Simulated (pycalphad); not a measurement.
An equivalent pycalphad script:

```python
from pycalphad import Database, equilibrium, calculate, variables as v
import numpy as np
db = Database('COST507.tdb')
comps = ['FE', 'MN', 'VA']
phases = ['BCC_A2', 'CBCC_A12', 'CUB_A13', 'FCC_A1', 'LIQUID']
eq = equilibrium(db, comps, phases, {v.X('MN'): 0.048, v.T: np.arange(2050, 499, -40), v.P: 101325, v.N: 1}, output=['HM', 'SM'])
```

Computed with pycalphad from the COST 507 light-alloy database (1999), at 1 atm. The data set is of 1999 and partly superseded. Amounts are mole fractions of atoms. Diffusion is slow at the low end, where real alloys seldom reach equilibrium.

Results at three of the temperatures:

```
T = 1730.00 K, P = 101325 Pa, N = 1 mol of atoms
G = -104047 J/mol, H = 55550 J/mol, S = 92.25 J/(mol K)  (SER reference)
chemical potentials (J/mol): Fe -101538, Mn -153814
phase             fraction      x(Fe)      x(Mn)
BCC_A2              1.0000     0.9520     0.0480
```

```
T = 1690.00 K, P = 101325 Pa, N = 1 mol of atoms
G = -100406 J/mol, H = 52595 J/mol, S = 90.53 J/(mol K)  (SER reference)
chemical potentials (J/mol): Fe -97926, Mn -149595
phase             fraction      x(Fe)      x(Mn)
FCC_A1              1.0000     0.9520     0.0480
```

```
T = 1530.00 K, P = 101325 Pa, N = 1 mol of atoms
G = -86219 J/mol, H = 46520 J/mol, S = 86.76 J/(mol K)  (SER reference)
chemical potentials (J/mol): Fe -83950, Mn -131227
phase             fraction      x(Fe)      x(Mn)
FCC_A1              1.0000     0.9520     0.0480
```

Changes of the phase set, refined by bisection:

| T (°C) | phases above | phases below |
|---|---|---|
| 1513.8 | LIQUID | BCC_A2 + LIQUID |
| 1506.3 | BCC_A2 + LIQUID | BCC_A2 |
| 1454.9 | BCC_A2 | BCC_A2 + FCC_A1 |
| 1453.8 | BCC_A2 + FCC_A1 | FCC_A1 |
| 751.0 | FCC_A1 | BCC_A2 + FCC_A1 |

FCC_A1 is fcc; BCC_A2 is bcc.
